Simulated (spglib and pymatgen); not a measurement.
K2H3CO4F in P2₁/m

Space group P2₁/m (No. 11); a = 5.4247 Å, b = 7.3876 Å, c = 7.5631 Å, α = 90.00°, β = 104.50°, γ = 90.00°

| atom | site | symmetry | x | y | z |
|---|---|---|---|---|---|
| K | 4f | 1 | 0.2131 | 0.0025 | 0.7671 |
| H | 2e | m | 0.2807 | 0.2500 | 0.3557 |
| H | 2e | m | 0.2865 | 0.2500 | 0.1472 |
| H | 2e | m | 0.3109 | 0.7500 | 0.1154 |
| C | 2e | m | 0.3096 | 0.7500 | 0.3766 |
| O | 2e | m | 0.1693 | 0.2500 | 0.2282 |
| O | 2e | m | 0.4485 | 0.2500 | 0.5837 |
| O | 2e | m | 0.1657 | 0.7500 | 0.4850 |
| O | 2e | m | 0.1827 | 0.7500 | 0.1937 |
| F | 2e | m | 0.5051 | 0.2500 | 0.0098 |

**Question.** Decompose the zone-centre vibrations into irreducible representations and say which are IR or Raman active.

**Answer.** Point group 2/m, 22 atoms in the primitive cell, 66 modes. Γ = 21Ag + 12Bg + 12Au + 21Bu. Acoustic: Au + 2Bu. IR active: 11Au + 19Bu. Raman active: 21Ag + 12Bg. Silent: none. (Labels as in phonopy's character tables, standard setting.)

**Question.** Which tensor components does the point group allow?

**Answer.** 
```
Property                                                                                                    Result
------------------------  ----------------------------------------------------------------------------------------
Point group                                                                                                    2/m
Centre of inversion                                                                                            yes
Chiral (Sohncke) group                                                                                          no
Spontaneous polarisation                                                                                 forbidden
Dielectric tensor                                                       4 independent; non-zero ε11, ε22, ε33, ε13
Piezoelectric tensor                                                                                      all zero
Elastic tensor            13 independent; non-zero C11, C12, C13, C15, C22, C23, C25, C33, C35, C44, C46, C55, C66
```

(Cartesian frame: b along y, a along x; Voigt indices.)

Coordinates from mp-1191702 of the Materials Project (computed, not measured). (spglib and pymatgen; tolerance 0.01 Å.)
